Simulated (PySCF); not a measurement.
Gas-phase reaction: GeH3 + SiH3 ⇌ H3SiGeH3

Energies from PySCF (xtb for GFN2), thermal terms from the rigid-rotor harmonic-oscillator model, ideal gas at 1 bar. † marks an energy on the PBE0/def2-TZVP geometry and frequencies; other levels use their own. MP2 and CCSD(T) freeze the core. Open shells (unrestricted): GeH3 (multiplicity 2), SiH3 (multiplicity 2); the rest are closed-shell singlets. GFN2 has no spin-polarisation term. B3LYP is the form with VWN-RPA correlation. Ge: all electrons, no relativistic terms. GeH3: computed as isolated molecules; such fragments, hydroxides, amides, oligomers or adducts are transient or little studied in the gas. MP2 isn't extrapolated to the basis-set limit; its ΔH°(298 K) is -285.0 kJ in def2-SVP and -304.6 kJ in def2-TZVPP. CCSD(T) isn't extrapolated to the basis-set limit; its ΔH°(298 K) is -283.4 kJ in def2-SVP and -302.4 kJ in def2-TZVPP. The harmonic model lacks anharmonicity and excited electronic states, which grow with temperature; levels with a mode under 35 cm⁻¹ are left out. Internal rotation in H3SiGeH3 is treated as a harmonic vibration of one conformer, which makes the entropy rough.

```json
[
 {"level": "B3LYP/def2-TZVP†", "ΔE electronic, kJ": "-297", "ΔH°(298 K), kJ": "-285", "ΔS°(298 K), J/K": "-154", "ΔG°(600 K), kJ": "-193"},
 {"level": "BLYP/def2-TZVP†", "ΔE electronic, kJ": "-288", "ΔH°(298 K), kJ": "-277", "ΔS°(298 K), J/K": "-154", "ΔG°(600 K), kJ": "-185"},
 {"level": "CCSD(T)/def2-TZVPP†", "ΔE electronic, kJ": "-314", "ΔH°(298 K), kJ": "-302", "ΔS°(298 K), J/K": "-154", "ΔG°(600 K), kJ": "-211"},
 {"level": "GFN2-xTB", "ΔE electronic, kJ": "-334", "ΔH°(298 K), kJ": "-320", "ΔS°(298 K), J/K": "-145", "ΔG°(600 K), kJ": "-234"},
 {"level": "HF/def2-TZVP†", "ΔE electronic, kJ": "-226", "ΔH°(298 K), kJ": "-214", "ΔS°(298 K), J/K": "-154", "ΔG°(600 K), kJ": "-123"},
 {"level": "MP2/def2-SVP†", "ΔE electronic, kJ": "-297", "ΔH°(298 K), kJ": "-285", "ΔS°(298 K), J/K": "-154", "ΔG°(600 K), kJ": "-193"},
 {"level": "ωB97M-V/def2-TZVP†", "ΔE electronic, kJ": "-319", "ΔH°(298 K), kJ": "-307", "ΔS°(298 K), J/K": "-154", "ΔG°(600 K), kJ": "-215"}
]
```
ΔH° is lowest at GFN2-xTB and highest at HF/def2-TZVP†. No reference value is set beside these.
